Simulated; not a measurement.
**KSrYWS3O3: complex band structure**

A new crystal, KSrYWS3O3: structure, gap and complex bands. It is built by putting S for part of the O in the KSrYWO6 structure of space group F-43m, with the volume rescaled by atomic radii. The parent structure comes from the Materials Project.

Program: an electronic-structure code. Level of theory: PBE DFT, plane waves, PAW files, in the first sound run; inputs show where later runs differ. Results are calculated unless marked as measured.

The structure was built from a prototype and need not be the compound's stable phase.

**1. The structure**

Symmetry: R3m, No. 160, trigonal system. Conventional cell: a = 6.205 Å, b = 6.205 Å, c = 15.199 Å, α = 90.00°, β = 90.00°, γ = 120.00°. Nearest to K lie 6 S at 3.11 Å and 6 O at 3.11 Å. Nearest to Sr lie 6 S at 3.11 Å and 6 O at 3.11 Å. Nearest to Y lie 3 S at 2.35 Å and 3 O at 2.35 Å. Nearest to W lie 3 O at 2.04 Å and 3 S at 2.04 Å. Nearest to S lie 1 W at 2.04 Å and 1 Y at 2.35 Å and 2 Sr at 3.11 Å and 2 K at 3.11 Å. Nearest to O lie 1 W at 2.04 Å and 1 Y at 2.35 Å and 2 K at 3.11 Å and 2 Sr at 3.11 Å. It derives from KSrYWO6. S for part of the O in the KSrYWO6 structure of space group F-43m. Farther neighbours and most contacts between anions are not listed.

**2. Relaxing the new crystal**

The substituted atoms don't fit the parent's cell, so cell and atoms relax together. A small smearing keeps the run stable in case the gap closes on the way.

input.yaml reads:

```yaml
crystal:
  lattice:
    - [0.0, 4.3876881393, 4.3876881393]
    - [4.3876881393, 0.0, 4.3876881393]
    - [4.3876881393, 4.3876881393, 0.0]
  atoms:
    - { symbol: K, position: [0.75, 0.75, 0.75] }
    - { symbol: Sr, position: [0.25, 0.25, 0.25] }
    - { symbol: "Y", position: [0.5, 0.5, 0.5] }
    - { symbol: W, position: [0.0, 0.0, 0.0] }
    - { symbol: S, position: [0.76724227, 0.23275773, 0.23275773] }
    - { symbol: O, position: [0.23275773, 0.76724227, 0.76724227] }
    - { symbol: S, position: [0.23275773, 0.76724227, 0.23275773] }
    - { symbol: O, position: [0.76724227, 0.23275773, 0.76724227] }
    - { symbol: S, position: [0.23275773, 0.23275773, 0.76724227] }
    - { symbol: O, position: [0.76724227, 0.76724227, 0.23275773] }
kpoints:
  mp_grid: { grid: [4, 4, 4] }
scf:
  occupations: { method: gaussian, width: 0.03 }
hamiltonian:
  xc: pbe
output:
  forces: true
  stress: true
relax:
  f_tol: 0.02
  max_steps: 60
  cell: {}
```

Started as:

```console
dft run input.yaml --threads 2 --pin off --max-ram 4096MiB --backend cpu --events-out ev --progress --plain --runs-dir out
```

Numbers of over 12 decimals in the logs are rounded to 6 here.

What it wrote:

```text
Engine: dft, x86_64-unknown-linux-gnu
Pseudopotentials: kind: paw
Pseudopotential: K, paw, valence charge 9, recommended cutoff 420 eV (normal), K.paw
Pseudopotential: Sr, paw, valence charge 10, recommended cutoff 420 eV (normal), Sr.paw
Pseudopotential: Y, paw, valence charge 11, recommended cutoff 420 eV (normal), Y.paw
Pseudopotential: W, paw, valence charge 14, recommended cutoff 420 eV (normal), W.paw
Pseudopotential: S, paw, valence charge 6, recommended cutoff 420 eV (normal), S.paw
Pseudopotential: O, paw, valence charge 6, recommended cutoff 420 eV (normal), O.paw
Functional definition: PBE
  parameter kappa = 0.804
  parameter beta = 0.066725
  exchange = pbe_x(kappa = kappa, mu = beta*pi^2/3)
  correlation = pbe_c(beta = beta)
Crystal: 10 atoms, lattice volume = 168.942 Å³
Basis set: ecut = 420 eV, 3287 PW (Γ), exchange–correlation on 90×90×90 points (8 copies of the dense FFT grid, shifted against one another)
Bands: 50, of which v1, the nominal top of the filled ones, is band 40 counted from 1 (39 counted from 0)
Symmetry: 6 space group operations
Space group: R3m (ITA 160), of the structure as read, at distance tolerance 5.5e-5 Å
k-points: 13 of 64 (time reversal used)
Non-local potential: K, projectors of the file, l = 0: 3, l = 1: 2, l = 2: 2
Non-local potential: Sr, projectors of the file, l = 0: 3, l = 1: 2, l = 2: 2
Non-local potential: Y, projectors of the file, l = 0: 3, l = 1: 2, l = 2: 2, l = 3: 1
Non-local potential: W, projectors of the file, l = 0: 3, l = 1: 2, l = 2: 2, l = 3: 1
Non-local potential: S, projectors of the file, l = 0: 2, l = 1: 2, l = 2: 2
Non-local potential: O, projectors of the file, l = 0: 2, l = 1: 2, l = 2: 1
PAW form: soft (Blöchl's): semilocal exchange-correlation on the pseudo side does not see the compensation charge
PAW one-centre angular grid: K, 110 points (default); XC on 64 Gauss nodes
PAW one-centre angular grid: Sr, 110 points (default); XC on 64 Gauss nodes
PAW one-centre angular grid: Y, 590 points (default); XC on 64 Gauss nodes
PAW one-centre angular grid: W, 590 points (default); XC on 64 Gauss nodes
PAW one-centre angular grid: S, 110 points (default); XC on 64 Gauss nodes
PAW one-centre angular grid: O, 110 points (default); XC on 64 Gauss nodes
Initial density: superposition of atomic densities (neutral atoms: chi_scale 0, normalization atom), corrected by the library's trained network
Initial wavefunctions: pseudopotential atomic-orbital guess
Functional: x = pbe(κ = 0.804, μ = 0.219515), c = pbe(β = 0.066725)
SCF iter   1: F=—  HF=-23729.281498 eV  |F-HF|=—  |Δ(HF+E_count)|=         —  Δρ=6.55e-3  dr2=1.36e-1  ethr=1.77e-3  ⟨swp⟩=9.5  Hψ=3354  notcnv=0
preconditioner: auto → Resta (q_TF=auto, 2.409 Å⁻¹)  ε∞=4.3  [insulator: Δε(μ)=0.170 eV  Ē_g=12.771 eV  σ=0.030 eV  W_gap=1.00  n_scr=50 (ndim 8)  ℏωp=23.2 eV  f_vac=0.003  D(μ)=0.00/eV (n_scr^D=0)  ε∞_Penn≈4.3]
SCF iter   2: F=—  HF=-23729.253941 eV  |F-HF|=—  |Δ(HF+E_count)|=   2.76e-2  Δρ=2.57e-3  dr2=2.54e-2  ethr=1.70e-4  ⟨swp⟩=2.1  Hψ=944  notcnv=0  defer=33
SCF iter   3: F=—  HF=-23729.248896 eV  |F-HF|=—  |Δ(HF+E_count)|=   5.04e-3  Δρ=6.38e-4  dr2=1.56e-3  ethr=3.17e-5  ⟨swp⟩=2.0  Hψ=899  notcnv=0  defer=34
SCF iter   4: F=—  HF=-23729.248574 eV  |F-HF|=—  |Δ(HF+E_count)|=   3.22e-4  Δρ=1.58e-4  dr2=5.26e-5  ethr=1.95e-6  ⟨swp⟩=2.0  Hψ=847  notcnv=0  defer=34
SCF iter   5: F=—  HF=-23729.248739 eV  |F-HF|=—  |Δ(HF+E_count)|=   1.65e-4  Δρ=4.98e-5  dr2=5.53e-6  ethr=6.57e-8  ⟨swp⟩=2.0  Hψ=919  notcnv=0  defer=34
SCF iter   6: F=—  HF=-23729.248742 eV  |F-HF|=—  |Δ(HF+E_count)|=   2.26e-6  Δρ=1.15e-5  dr2=2.34e-7  ethr=6.91e-9  ⟨swp⟩=2.0  Hψ=1012  notcnv=0  defer=34
SCF iter   7: F=-23729.248742 eV  HF=-23729.248742 eV  |F-HF|=3.13e-9  |Δ(HF+E_count)|=   2.08e-7  Δρ=2.63e-6  dr2=1.51e-8  ethr=1.25e-10  ⟨swp⟩=5.0  Hψ=2414  notcnv=0
SCF 1 converged in 7 iterations: F = -23729.248742 eV  dr2 = 1.51e-8
  greatest PAW one-centre occupation: 1.000 electrons in one spin orbital (limit 2), on the W atom at site 3 (counted from 0), in its partial waves of l = 0
relax step   1: F+E_penalty+E_count = -23729.24874178 eV  Δ(F+E_penalty+E_count) = +0.000e0 eV  max|allowed force component| = 9.369e0 eV/Å  Δτ_max = 0.0000 Å  P = +26.076 GPa  Ω = 168.942 Å³  (7 SCF iters, dr2 threshold 1.00e-7 eV, accepted)
Crystal: 10 atoms, lattice volume = 178.418 Å³
Basis set: ecut = 420 eV, 3479 PW (Γ), exchange–correlation on 90×90×90 points (8 copies of the dense FFT grid, shifted against one another)
Initial density: handed on by an earlier stage of this run
Initial wavefunctions: those handed on with the density
iter 1 solved again at ethr=9.51e-4 eV; its pass at ethr=3.10e-3 eV (dr2=7.60e-1 eV) is discarded
SCF iter   1: F=—  HF=-23733.870214 eV  |F-HF|=—  |Δ(HF+E_count)|=         —  Δρ=1.77e-2  dr2=7.53e-1  ethr=9.51e-4  ⟨swp⟩=1.5  Hψ=3391  notcnv=0
preconditioner: auto → Resta (q_TF=auto, 2.387 Å⁻¹)  ε∞=4.2  [insulator: Δε(μ)=0.499 eV  Ē_g=12.710 eV  σ=0.030 eV  W_gap=1.00  n_scr=50 (ndim 8)  ℏωp=22.6 eV  f_vac=0.009  D(μ)=0.00/eV (n_scr^D=0)  ε∞_Penn≈4.2]
SCF iter   2: F=—  HF=-23733.743873 eV  |F-HF|=—  |Δ(HF+E_count)|=   1.26e-1  Δρ=9.36e-3  dr2=2.03e-1  ethr=9.41e-4  ⟨swp⟩=2.5  Hψ=780  notcnv=0
SCF iter   3: F=—  HF=-23733.701896 eV  |F-HF|=—  |Δ(HF+E_count)|=   4.20e-2  Δρ=1.41e-3  dr2=5.20e-3  ethr=2.53e-4  ⟨swp⟩=3.3  Hψ=1132  notcnv=0  defer=14
SCF iter   4: F=—  HF=-23733.702454 eV  |F-HF|=—  |Δ(HF+E_count)|=   5.59e-4  Δρ=4.69e-4  dr2=4.70e-4  ethr=6.50e-6  ⟨swp⟩=2.6  Hψ=1161  notcnv=0  defer=15
SCF iter   5: F=—  HF=-23733.702743 eV  |F-HF|=—  |Δ(HF+E_count)|=   2.88e-4  Δρ=1.03e-4  dr2=2.28e-5  ethr=5.88e-7  ⟨swp⟩=2.0  Hψ=997  notcnv=0  defer=15
SCF iter   6: F=—  HF=-23733.702756 eV  |F-HF|=—  |Δ(HF+E_count)|=   1.35e-5  Δρ=2.72e-5  dr2=1.60e-6  ethr=2.85e-8  ⟨swp⟩=2.0  Hψ=985  notcnv=0  defer=15
SCF iter   7: F=-23733.702757 eV  HF=-23733.702757 eV  |F-HF|=1.57e-8  |Δ(HF+E_count)|=   6.37e-7  Δρ=4.34e-6  dr2=3.58e-8  ethr=1.25e-9  ⟨swp⟩=4.1  Hψ=2134  notcnv=0
SCF 2 converged in 7 iterations: F = -23733.702757 eV  dr2 = 3.58e-8
relax step   2: F+E_penalty+E_count = -23733.70275679 eV  Δ(F+E_penalty+E_count) = -4.454e0 eV  max|allowed force component| = 3.317e0 eV/Å  Δτ_max = 0.1938 Å  P = +9.084 GPa  Ω = 178.418 Å³  energy of the carried Pulay correction = -1.282e-2 eV  (7 SCF iters, dr2 threshold 1.00e-6 eV, accepted)
Crystal: 10 atoms, lattice volume = 182.207 Å³
Basis set: ecut = 420 eV, 3557 PW (Γ), exchange–correlation on 90×90×90 points (8 copies of the dense FFT grid, shifted against one another)
[...]
relax step   6: F+E_penalty+E_count = -23735.12894696 eV  Δ(F+E_penalty+E_count) = -2.253e-2 eV  max|allowed force component| = 2.980e-1 eV/Å  Δτ_max = 0.0693 Å  P = -0.444 GPa  Ω = 195.604 Å³  energy of the carried Pulay correction = -3.438e-2 eV  (7 SCF iters, dr2 threshold 1.00e-6 eV, accepted)
relax step   7: F+E_penalty+E_count = -23735.14266249 eV  Δ(F+E_penalty+E_count) = -1.372e-2 eV  max|allowed force component| = 6.630e-2 eV/Å  Δτ_max = 0.0241 Å  P = +0.135 GPa  Ω = 195.325 Å³  energy of the carried Pulay correction = -3.405e-2 eV  (6 SCF iters, dr2 threshold 1.00e-6 eV, accepted)
relax step   8: F+E_penalty+E_count = -23735.14607981 eV  Δ(F+E_penalty+E_count) = -3.417e-3 eV  max|allowed force component| = 3.152e-2 eV/Å  Δτ_max = 0.0178 Å  P = -0.058 GPa  Ω = 195.805 Å³  energy of the carried Pulay correction = -3.462e-2 eV  (7 SCF iters, dr2 threshold 3.59e-7 eV, accepted)
relax step   9: F+E_penalty+E_count = -23735.14651188 eV  Δ(F+E_penalty+E_count) = -4.321e-4 eV  max|allowed force component| = 1.958e-2 eV/Å  Δτ_max = 0.0107 Å  P = -0.007 GPa  Ω = 195.708 Å³  energy of the carried Pulay correction = -3.451e-2 eV  (7 SCF iters, dr2 threshold 6.21e-8 eV, accepted)
relax step  10: F+E_penalty+E_count = -23735.22408360 eV  Δ(F+E_penalty+E_count) = -7.757e-2 eV  max|allowed force component| = 2.056e-2 eV/Å  Δτ_max = 0.0000 Å  P = +0.557 GPa  Ω = 195.708 Å³  stress off target by 6.66e-1 GPa  SCF on the basis re-selected at this cell (its energy is not comparable with the rows above)  (8 SCF iters)
relax step  11: F+E_penalty+E_count = -23735.22580086 eV  Δ(F+E_penalty+E_count) = -1.717e-3 eV  max|allowed force component| = 7.849e-2 eV/Å  Δτ_max = 0.0061 Å  P = -0.052 GPa  Ω = 197.194 Å³  energy of the carried Pulay correction = -1.760e-3 eV  (6 SCF iters, dr2 threshold 1.00e-6 eV, accepted)
relax step  12: F+E_penalty+E_count = -23735.22648964 eV  Δ(F+E_penalty+E_count) = -6.888e-4 eV  max|allowed force component| = 3.590e-2 eV/Å  Δτ_max = 0.0064 Å  P = -0.041 GPa  Ω = 197.554 Å³  energy of the carried Pulay correction = -2.201e-3 eV  (6 SCF iters, dr2 threshold 3.85e-7 eV, accepted)
relax step  13: F+E_penalty+E_count = -23735.22681185 eV  Δ(F+E_penalty+E_count) = -3.222e-4 eV  max|allowed force component| = 1.944e-2 eV/Å  Δτ_max = 0.0178 Å  P = -0.011 GPa  Ω = 197.837 Å³  energy of the carried Pulay correction = -2.545e-3 eV  (7 SCF iters, dr2 threshold 8.05e-8 eV, accepted)
relax step  14: F+E_penalty+E_count = -23735.22953916 eV  Δ(F+E_penalty+E_count) = -2.727e-3 eV  max|allowed force component| = 1.948e-2 eV/Å  Δτ_max = 0.0000 Å  P = -0.005 GPa  Ω = 197.837 Å³  stress off target by 5.22e-2 GPa  SCF on the basis re-selected at this cell (its energy is not comparable with the rows above)  (6 SCF iters)
relax step  15: F+E_penalty+E_count = -23735.22961383 eV  Δ(F+E_penalty+E_count) = -7.467e-5 eV  max|allowed force component| = 8.947e-3 eV/Å  Δτ_max = 0.0031 Å  P = +0.017 GPa  Ω = 197.837 Å³  energy of the carried Pulay correction = +6.475e-6 eV  (7 SCF iters, dr2 threshold 6.80e-9 eV, accepted)
iter 1 solved again at ethr=1.65e-7 eV; its pass at ethr=3.10e-3 eV (dr2=1.32e-4 eV) is discarded
SCF iter   1: F=—  HF=-23735.229821 eV  |F-HF|=—  |Δ(HF+E_count)|=         —  Δρ=2.91e-5  dr2=3.77e-8  ethr=1.65e-7  ⟨swp⟩=4.0  Hψ=5125  notcnv=0
eigensolver tolerance schedule: the retry pair's looser diagonalisation over-reported the residual by 3501.44 of it (diagonalisation noise at 0.23 of the residual, at the tolerance the schedule requests for it); recorded, not acted on — ethr = c·dr2/N_el stays at c = 1.0e-1
preconditioner: auto → Resta (q_TF=auto, 2.346 Å⁻¹)  ε∞=4.3  [insulator: Δε(μ)=0.450 eV  Ē_g=11.207 eV  σ=0.030 eV  W_gap=1.00  n_scr=56 (ndim 8)  ℏωp=20.4 eV  f_vac=0.017  D(μ)=0.00/eV (n_scr^D=0)  ε∞_Penn≈4.3]
SCF iter   2: F=—  HF=-23735.229655 eV  |F-HF|=—  |Δ(HF+E_count)|=   1.65e-4  Δρ=1.47e-5  dr2=9.96e-9  ethr=4.71e-11  ⟨swp⟩=3.4  Hψ=1625  notcnv=0
SCF iter   3: F=—  HF=-23735.229664 eV  |F-HF|=—  |Δ(HF+E_count)|=   8.93e-6  Δρ=9.17e-7  dr2=1.22e-9  ethr=1.24e-11  ⟨swp⟩=2.0  Hψ=1001  notcnv=0
SCF iter   4: F=—  HF=-23735.229664 eV  |F-HF|=—  |Δ(HF+E_count)|=   1.31e-8  Δρ=2.72e-7  dr2=1.29e-10  ethr=1.53e-12  ⟨swp⟩=2.0  Hψ=880  notcnv=0
SCF iter   5: F=-23735.229664 eV  HF=-23735.229664 eV  |F-HF|=1.46e-11  |Δ(HF+E_count)|=  5.09e-11  Δρ=1.25e-7  dr2=3.48e-11  ethr=1.00e-12  ⟨swp⟩=4.0  Hψ=2095  notcnv=0
SCF 16 converged in 5 iterations: F = -23735.229664 eV  dr2 = 3.48e-11
relax step  16: F+E_penalty+E_count = -23735.22966416 eV  Δ(F+E_penalty+E_count) = -5.033e-5 eV  max|allowed force component| = 8.945e-3 eV/Å  Δτ_max = 0.0000 Å  P = +0.017 GPa  Ω = 197.837 Å³  stress off target by 2.22e-2 GPa  SCF on the basis re-selected at this cell (its energy is not comparable with the rows above)  (5 SCF iters)
basis re-selected at this cell: Δ(F+E_penalty+E_count) = -5.033e-5 eV, ΔP = -0.000 GPa vs the last step (what re-selecting the basis moved, of the pressure what is left beyond the Pulay correction that the steps carried, after the strain that the cell walked since its last selection, with what the two solves' SCF thresholds leave and, on support functions, any second-order correction that the steps lacked; it is no m [...]
SCF converged after 5 iterations
Free energy (F): -23735.229664 eV
Harris-Foulkes:  -23735.229664 eV  (|F-HF|=1.46e-11)
Internal energy: -23735.229664 eV  (E = F + TS)
E sigma→0 (E₀):  -23735.229664 eV
Fermi energy:    8.360264 eV
--- Per-component energies (eV) ---
  E_band       = -600.054168
  E_kinetic    = 2096.841571
  E_local      = -4889.445599  (includes V_loc(G=0)·N_el)
  E_nonlocal   = 490.458960
  E_hartree    = 1690.346447
  E_xc         = -1263.503421
  E_vxc        = -1311.903533  (∫ρ·V_xc dr)
  E_paw        = -17137.214485  (= ΣΔE_a)
  E_vpaw       = -366.705741  (= ΣTr[D̂ρ^β])
  E_aug_tail   = 0.007229  (compensation charges beyond the density's cutoff)
  E_ewald      = -4722.720367
  E_smearing   = -0.000000  (= −TS)
  E_closure    = 0.000000  (closes the sum)
  Σ components = -23735.229664   (vs F -23735.229664, Δ=0.00e0)
--- Forces (eV/Å), atoms counted from 1 ---
  atom   1  K      0.00081615     0.00081615     0.00081615
  atom   2  Sr    -0.00164205    -0.00164205    -0.00164205
  atom   3  Y      0.00216979     0.00216979     0.00216979
  atom   4  W     -0.00390793    -0.00390793    -0.00390793
  atom   5  S      0.00894524    -0.00013355    -0.00013355
  atom   6  O     -0.00633742     0.00011226     0.00011226
  atom   7  S     -0.00013355     0.00894524    -0.00013355
  atom   8  O      0.00011226    -0.00633742     0.00011226
  atom   9  S     -0.00013355    -0.00013355     0.00894524
  atom  10  O      0.00011226     0.00011226    -0.00633742
  max |Σ_I F_I| component: 1.22e-6 eV/Å
--- Stress (GPa, compression-positive) ---
        0.017044       0.002574       0.002574
        0.002574       0.017044       0.002574
        0.002574       0.002574       0.017044
  P = ⅓ Tr σ = 0.0170 GPa (0.170 kbar)
--- Relaxed structure (13 steps of the walk, 13 accepted, 3 SCFs on fresh bases) ---
  F+E_penalty+E_count = -23735.22966416 eV   max|allowed force component| = 8.945e-3 eV/Å   (the final SCF, on the basis selected at the relaxed cell)
  cell:  # Å, volume = 197.8369 Å³
    - [-0.146848, 4.552548, 4.552548]
    - [4.552548, -0.146848, 4.552548]
    - [4.552548, 4.552548, -0.146848]
  atoms:
    - { symbol: K, position: [0.754497, 0.754497, 0.754497] }
    - { symbol: Sr, position: [0.257398, 0.257398, 0.257398] }
    - { symbol: Y, position: [0.517292, 0.517292, 0.517292] }
    - { symbol: W, position: [-0.027007, -0.027007, -0.027007] }
    - { symbol: S, position: [0.760635, 0.239695, 0.239695] }
    - { symbol: O, position: [0.207557, 0.775118, 0.775118] }
    - { symbol: S, position: [0.239695, 0.760635, 0.239695] }
    - { symbol: O, position: [0.775118, 0.207557, 0.775118] }
    - { symbol: S, position: [0.239695, 0.239695, 0.760635] }
    - { symbol: O, position: [0.775118, 0.775118, 0.207557] }
```

The job ended after 30 s (2 threads of AMD EPYC 9R45, shared host; peak memory 0.61 GiB).

The steps of the relaxation:

```
step  energy less that of the first step (eV)  largest force component (eV/Å)  pressure (GPa)  volume (Å³)
   1                                   0.0000                          9.3686           26.08       168.94
   2                                  -4.4540                          3.3172            9.08       178.42
   3                                  -5.2895                          2.4234            9.92       182.21
   4                                  -5.7730                          0.8848            0.65       193.21
   5                                  -5.8577                          0.5565            0.32       194.81
   6                                  -5.8802                          0.2980           -0.44       195.60
   7                                  -5.8939                          0.0663            0.14       195.33
   8                                  -5.8973                          0.0315           -0.06       195.81
   9                                  -5.8978                          0.0196           -0.01       195.71
 10*                                  -5.9753                          0.0206            0.56       195.71
  11                                  -5.9771                          0.0785           -0.05       197.19
  12                                  -5.9777                          0.0359           -0.04       197.55
  13                                  -5.9781                          0.0194           -0.01       197.84
 14*                                  -5.9808                          0.0195           -0.01       197.84
  15                                  -5.9809                          0.0089            0.02       197.84
 16*                                  -5.9809                          0.0089            0.02       197.84
```

Relaxation steps marked * repeat the geometry before them on a plane-wave basis chosen anew for their cell, so energy and pressure can jump there.

Forces are held to the 6 operations that the run works with; a distortion that breaks them can't arise in this run.

```
conventional cell, symmetrised  before   after   change
                         a (Å)   6.205   6.646   +7.1 %
                         b (Å)   6.205   6.646   +7.1 %
                         c (Å)  15.199  15.516   +2.1 %
              volume (Å³/atom)   16.89   19.78  +17.1 %
```

The atoms that moved most (Å, as changes of fractional coordinates times the final cell):

```
atom      dx      dy      dz  length
  W4  -0.242  -0.242  -0.242   0.419
  Y3   0.155   0.155   0.155   0.268
  O6   0.075  -0.080  -0.080   0.136
 O10  -0.080  -0.080   0.075   0.136
  O8  -0.080   0.075  -0.080   0.136
 Sr2   0.066   0.066   0.066   0.115
  K1   0.040   0.040   0.040   0.070
  S9   0.000   0.000   0.064   0.064
```

This step gave:

```yaml
free_energy: -23735.2297 eV
fermi_energy: 8.360 eV
pressure: 0.01704 GPa
```

The largest force component on a free atom ends at 0.0089 eV/Å.

(Part 1 of 3 ends here.)

[Logs are printed without paths, hosts, clocks, repeated set-up lines and the standing remarks that a program may print on its own settings, such as how far it seeks lower states.]

[Hosts, paths, dates, database ids (printed as entryN), source tags and the programs' standing remarks are cut or masked in the printed files.]

[New means built here by substitution; the compound itself may be known and measured.]
